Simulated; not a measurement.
Input:
A basis named .json is the Basis Set Exchange file of that set.

Input for the program:
```yaml
crystal:
  periodic: [false, false, false]
  atoms:
    - {symbol: Al, position_ang: [0.61554173, -0.06111989, -0.17309377]}
    - {symbol: F, position_ang: [-0.58758638, 1.05964830, -0.74219183]}
    - {symbol: F, position_ang: [-0.30152945, -0.97136402, 0.99221616]}
basis:
  gaussian:
    orbitals: aug-cc-pV_D+d_Z.json
total_charge: -1
magnetization: {spin_polarized: false}
correlation: {method: ccsd_t, electrons: outside_noble_gas}
output: {forces: true}
```

Q: Which total energy does the run end on?

A: -441.50025 Eh (CCSD(T)/aug-cc-pV(D+d)Z). The basis has 78 functions.
